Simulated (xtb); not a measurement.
C4H12N2Sb (SMILES C[N](C)[Sb][N](C)C), doublet, at a GFN2-xTB geometry (the spin is typed, not shown lowest).

The xtb input:
```
$ xtb mol.xyz --gfn 0 --uhf 1 --json

# file mol.xyz
19

Sb     0.23764680    -0.09261147     0.77843802
N     -0.52305611     1.56822298    -0.16899013
C     -0.73621053     1.60312201    -1.58608888
C     -0.18680246     2.84829050     0.38618458
H     -1.57698239     2.26545250    -1.81429636
H      0.14248226     1.97216852    -2.13270682
H     -0.97408735     0.59766838    -1.92268459
H      0.72834947     3.26937282    -0.05140883
H     -1.00165608     3.55544295     0.20457249
H     -0.04366713     2.75342243     1.46142684
N     -0.20021421    -1.32754175    -0.84810534
C     -0.78307819    -2.59928286    -0.49728625
C      0.87981648    -1.50517900    -1.79027345
H     -1.21864367    -3.05064239    -1.39312358
H     -0.05339321    -3.31042188    -0.08556942
H     -1.57529242    -2.44540605     0.23285111
H      1.65872818    -2.18868820    -1.42397002
H      0.48088329    -1.92113436    -2.72027085
H      1.33383221    -0.54052244    -2.01070625
```

Task: What is the computed partial charges in atom order (GFN0-xTB (xtb 6.7.1))?

Result: Sb1 0.50, N2 -0.64, C3 0.06, C4 0.05, H5 0.05, H6 0.04, H7 0.11, H8 0.04, H9 0.05, H10 0.03, N11 -0.65, C12 0.05, C13 0.05, H14 0.05, H15 0.03, H16 0.05, H17 0.03, H18 0.05, H19 0.05

Task: Estimate the total energy that GFN0-xTB returns for this input.

Result: -23.627997 Ha
